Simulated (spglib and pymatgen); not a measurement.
Space group R-3m, hexagonal axes (No. 166); a = b = 4.183 Å, c = 50.519 Å, α = β = 90.00°, γ = 120.00°

| atom | site | symmetry | x | y | z |
|---|---|---|---|---|---|
| Tb | 6c | 3m | 0.0000 | 0.0000 | 0.4341 |
| Al | 6c | 3m | 0.0000 | 0.0000 | 0.0512 |
| Al | 6c | 3m | 0.0000 | 0.0000 | 0.1852 |
| Al | 6c | 3m | 0.0000 | 0.0000 | 0.3174 |
| Si | 6c | 3m | 0.0000 | 0.0000 | 0.2664 |
| Si | 6c | 3m | 0.0000 | 0.0000 | 0.1353 |
| Au | 3a | -3m | 0.0000 | 0.0000 | 0.0000 |

Describe the stacking of atomic layers parallel to (100) and the surface mesh of an ideal cut.

Surface mesh 4.183 Å × 50.519 Å, angle 90.0°, area 211.33 Å². The stacking repeats (up to a lateral shift) every 1.208 Å. Layers (atoms within 0.1 Å grouped), per mesh:

```tsv
layer	height (Å)	atoms	gap to next (Å)
1	0.00	Al6 Au Si4 Tb2	1.21
```

The structure is the DFT-relaxed one (GGA, GGA+U or r2SCAN) of Materials Project entry mp-11629. Worked out with spglib and pymatgen to 0.01 Å.
